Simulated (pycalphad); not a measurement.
All values are pycalphad results on the COST 507 light-alloy database (1999) (1 atm), not direct measurements. The data set is of 1999 and partly superseded.

**Question.** How does the equilibrium phase assembly of Zn-65.49Sn (wt.%) change on cooling from 900 K to 300 K?

**Answer.** 
| T (K) | phases above | phases below |
|---|---|---|
| 605.4 | LIQUID | HCP_ZN + LIQUID |
| 471.7 | HCP_ZN + LIQUID | BCT_A5 + HCP_ZN |
Changes were sought between steps of 20 K, so a narrower field can be missed.

HCP_ZN is hcp (Zn); BCT_A5 is bct (Sn).
